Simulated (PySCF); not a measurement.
Gas-phase reaction: 2 SiH + 3 C2H6 ⇌ 2 ethylsilane + C2H4

Energies from PySCF (xtb for GFN2), thermal terms from the rigid-rotor harmonic-oscillator model, ideal gas at 1 bar. † marks an energy on the PBE0/def2-TZVP geometry and frequencies; other levels use their own. CCSD(T) freezes the core. 6-31G* has spherical d functions here. Open shells (unrestricted): SiH (multiplicity 2); the rest are closed-shell singlets. GFN2 has no spin-polarisation term. Spin-orbit splitting is ignored; it lowers the true energy and changes the entropy of SiH. B3LYP is the form with VWN-RPA correlation. CCSD(T) isn't extrapolated to the basis-set limit. Warning, large T1 diagnostic: SiH (CCSD(T)/def2-TZVPP†).

| level | ΔH°(298 K), kJ |
|---|---|
| B3LYP/6-31G* | -436 |
| B3LYP/def2-TZVP† | -470 |
| BLYP/def2-TZVP† | ? |
| CCSD(T)/def2-TZVPP† | -492 |
| GFN2-xTB | ? |
| HF/6-31G* | -359 |
| PBE/def2-SVP | -487 |
| PBE/def2-TZVP† | -488 |
| r2SCAN/def2-TZVP† | ? |
| ωB97M-V/def2-TZVP† | ? |

Q: Complete the blanks.

A: 
- BLYP/def2-TZVP†, ΔH°(298 K), kJ: -454
- GFN2-xTB, ΔH°(298 K), kJ: -534
- r2SCAN/def2-TZVP†, ΔH°(298 K), kJ: -520
- ωB97M-V/def2-TZVP†, ΔH°(298 K), kJ: -513
